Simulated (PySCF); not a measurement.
Gas-phase reaction: SiH4 ⇌ SiH + 3 H

Energies from PySCF, thermal terms from the rigid-rotor harmonic-oscillator model, ideal gas at 1 bar. 'Table' is the NASA 1993 thermochemical table (part measured, part estimated). † marks an energy on the PBE0/def2-TZVP geometry and frequencies; other levels use their own. MP2 and CCSD(T) freeze the core. 6-31G* has spherical d functions here. Open shells (unrestricted): SiH (multiplicity 2, electronic degeneracy 4), H (multiplicity 2); the rest are closed-shell singlets. Spin-orbit splitting is ignored; it lowers the true energy and changes the entropy of SiH. B3LYP is the form with VWN-RPA correlation. MP2 isn't extrapolated to the basis-set limit; its ΔH°(298 K) is 929.4 kJ in def2-SVP and 966.9 kJ in def2-TZVPP. CCSD(T) isn't extrapolated to the basis-set limit; its ΔH°(298 K) is 948.6 kJ in def2-SVP and 982.3 kJ in def2-TZVPP. The harmonic model lacks anharmonicity and excited electronic states, which grow with temperature; levels with a mode under 35 cm⁻¹ are left out. The table's entry may be an old estimate for SiH (not checked at source). Warning, large T1 diagnostic: SiH (CCSD(T)/def2-TZVPP†).

| level | ΔH°(298 K), kJ | minus table | ΔG°(800 K), kJ |
|---|---|---|---|
| table | 996.4 | - | 715.2 |
| B3LYP/6-31G* | 982.0 | -14.4 | 700.5 |
| CCSD(T)/def2-TZVPP† | 982.3 | -14.1 | 701.0 |
| HF/6-31G* | 783.0 | -213.4 | 500.3 |
| HF/def2-TZVP† | 799.2 | -197.2 | 518.0 |
| MP2/def2-TZVPP† | 966.9 | -29.5 | 685.7 |
| PBE/def2-SVP | 958.6 | -37.8 | 678.0 |
| PBE/def2-TZVP† | 959.0 | -37.4 | 677.8 |
| PBE0/def2-SVP† | 963.4 | -33.0 | 682.2 |
| r2SCAN/def2-TZVP† | 991.1 | -5.3 | 709.9 |
